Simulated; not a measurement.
A self-consistent single point of LiF (Pm-3m, 2 atoms in the cell) with the unnamed code.

Method of the run: PBE (plane waves, PAW; the unnamed code).

```xyz
2
Lattice="2.4789 0.0000 0.0000 0.0000 2.4789 0.0000 0.0000 0.0000 2.4789" Properties=species:S:1:pos:R:3 pbc="T T T"
Li     0.0000     0.0000     0.0000
F      1.2394     1.2394     1.2394
```

Reference input (self-consistent single point, DFT, PBE, plane waves, default PAW files): basis.ecutwfc = 30.9 Ry; kpoints.mp_grid.grid = 13 13 13; hamiltonian.xc = pbe; hamiltonian.pseudopotentials = {kind: paw} (the program's default PAW files); scf.occupations.method = gaussian; scf.occupations.width = 0.01 Ry. This run's input differs from it in these lines:

Input for the unnamed code:
```diff
@@ -12,3 +12,3 @@
 kpoints:
-  mp_grid: { grid: [13, 13, 13] }
+  mp_grid: { grid: [9, 9, 9] }
 hamiltonian:
```

Output (repeated stretches shortened):

```
SCF iter   1: F=—  HF=-1015.543418 eV  |F-HF|=—  |Δ(HF+E_count)|=         —  Δρ=9.06e-4  dr2=3.53e-5  ethr=1.77e-3  ⟨swp⟩=4.9  Hψ=1912  notcnv=0
all-band conjugate gradients solve this SCF's bands
preconditioner: auto → none
SCF iter   2: F=—  HF=-1015.543114 eV  |F-HF|=—  |Δ(HF+E_count)|=   3.04e-4  Δρ=1.18e-3  dr2=1.82e-4  ethr=3.53e-7  ⟨swp⟩=2.2  Hψ=723  notcnv=0
SCF iter   3: F=—  HF=-1015.543108 eV  |F-HF|=—  |Δ(HF+E_count)|=   6.00e-6  Δρ=6.17e-4  dr2=1.80e-5  ethr=3.53e-7  ⟨swp⟩=2.0  Hψ=455  notcnv=0
SCF iter   4: F=—  HF=-1015.543140 eV  |F-HF|=—  |Δ(HF+E_count)|=   3.28e-5  Δρ=8.43e-4  dr2=6.93e-5  ethr=1.80e-7  ⟨swp⟩=2.0  Hψ=450  notcnv=0  recentre
SCF iter   5: F=—  HF=-1015.543119 eV  |F-HF|=—  |Δ(HF+E_count)|=   2.10e-5  Δρ=6.94e-5  dr2=5.05e-7  ethr=1.80e-7  ⟨swp⟩=2.0  Hψ=455  notcnv=0
SCF iter   6: F=-1015.543119 eV  HF=-1015.543119 eV  |F-HF|=5.31e-8  |Δ(HF+E_count)|=   7.83e-8  Δρ=2.54e-5  dr2=6.96e-8  ethr=1.00e-9  ⟨swp⟩=2.0  Hψ=1045  notcnv=0
SCF 1 converged in 6 iterations: F = -1015.543119 eV  dr2 = 6.96e-8
Free energy (F): -1015.543119 eV
Internal energy: -1015.543119 eV  (E = F + TS)
E sigma→0 (E₀):  -1015.543119 eV
Fermi energy:    7.117691 eV
--- Forces (eV/Å), atoms counted from 1 ---
  atom   1  Li    -0.00000000     0.00000000     0.00000000
  atom   2  F      0.00000000    -0.00000000    -0.00000000
--- Stress (GPa, compression-positive) ---
        8.042092       0.000000       0.000000
        0.000000       8.042092       0.000000
        0.000000       0.000000       8.042092
  P = ⅓ Tr σ = 8.0421 GPa (80.421 kbar)
  The stress holds the Pulay correction. Without it, at fixed plane waves, as pw.x and ABINIT print it: P = 7.2929 GPa
```

The run converged in 6 iterations. Against the reference run the free energy hardly moves (within 1 meV/atom), the pressure stays at 8.04 GPa and the gap on the mesh goes from 8.347 to 8.357 eV.

The starting cell was generated: these elements placed on a structure prototype, without a prior relaxation; it need not be a known phase or ordering of this composition. The unnamed code's pressure includes its estimate of the finite-basis (Pulay) stress. Without the estimate this run gives 7.29 GPa.
